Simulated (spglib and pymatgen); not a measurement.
**Tm3In structure problem**

```
CELL_PARAMETERS angstrom
      6.73305     0.00000     0.00000
     -3.36652     5.83099     0.00000
      0.00000     0.00000     5.53507
ATOMIC_POSITIONS crystal
  Tm 0.17024 0.34049 0.25000
  Tm 0.82976 0.65951 0.75000
  Tm 0.82976 0.17024 0.75000
  Tm 0.17024 0.82976 0.25000
  Tm 0.65951 0.82976 0.25000
  Tm 0.34049 0.17024 0.75000
  In 0.33333 0.66667 0.75000
  In 0.66667 0.33333 0.25000
```

### Question
Reduce this cell to its standard setting and name the space group.

### Answer
Hexagonal, point group 6/mmm, Pearson symbol hP8; the primitive cell holds 8 atoms. Sites, in one of the equivalent choices of origin:

Space group P6₃/mmc (No. 194); a = 6.733 Å, b = 6.733 Å, c = 5.535 Å, α = 90.00°, β = 90.00°, γ = 120.00°

```json
[
 {"atom": "Tm", "site": "6h", "symmetry": "mm2", "x": "0.1702", "y": "0.3405", "z": "0.2500"},
 {"atom": "In", "site": "2d", "symmetry": "-6m2", "x": "0.6667", "y": "0.3333", "z": "0.2500"}
]
```

The structure is the DFT-relaxed one (GGA, GGA+U or r2SCAN) of Materials Project entry mp-1187834. Analysis: spglib and pymatgen, 0.01 Å.
